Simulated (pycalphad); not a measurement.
An equivalent pycalphad script:

```python
from pycalphad import Database, equilibrium, calculate, variables as v
import numpy as np
db = Database('COST507.tdb')
comps = ['MG', 'CU', 'VA']
phases = ['CUMG2', 'FCC_A1', 'HCP_A3', 'LAVES_C15', 'LIQUID']
eq = equilibrium(db, comps, phases, {v.X('CU'): 0.955, v.T: np.arange(1600, 349, -40), v.P: 101325, v.N: 1}, output=['HM', 'SM'])
```

CALPHAD calculation (pycalphad, COST 507 light-alloy database (1999)), 1 atm. No gas phase is included, though pure Mg would boil below 1600 K. The data set is of 1999 and partly superseded. Phase fractions are per mole of atoms. Kinetics are ignored, which matters at the lower temperatures.

Results at three of the temperatures:

```
T = 1320.00 K, P = 101325 Pa, N = 1 mol of atoms
G = -72026 J/mol, H = 39405 J/mol, S = 84.42 J/(mol K)  (SER reference)
chemical potentials (J/mol): Mg -141175, Cu -68767
phase             fraction      x(Mg)      x(Cu)
LIQUID              1.0000     0.0450     0.9550
```

```
T = 520.00 K, P = 101325 Pa, N = 1 mol of atoms
G = -20535 J/mol, H = 4365 J/mol, S = 47.88 J/(mol K)  (SER reference)
chemical potentials (J/mol): Mg -52995, Cu -19005
phase             fraction      x(Mg)      x(Cu)
FCC_A1              0.9080     0.0160     0.9840
LAVES_C15           0.0920     0.3311     0.6689
```

```
T = 400.00 K, P = 101325 Pa, N = 1 mol of atoms
G = -15197 J/mol, H = 1136 J/mol, S = 40.83 J/(mol K)  (SER reference)
chemical potentials (J/mol): Mg -47574, Cu -13672
phase             fraction      x(Mg)      x(Cu)
FCC_A1              0.8818     0.0064     0.9936
LAVES_C15           0.1182     0.3328     0.6672
```

Changes of the phase set, refined by bisection:

```csv
T (K),phases above,phases below
1300.7,LIQUID,FCC_A1 + LIQUID
1072.4,FCC_A1 + LIQUID,FCC_A1
782.4,FCC_A1,FCC_A1 + LAVES_C15
```

Database names, with the compositions (at.%) that they take in these runs: LAVES_C15: Cu 67 Mg 32. FCC_A1 is fcc.
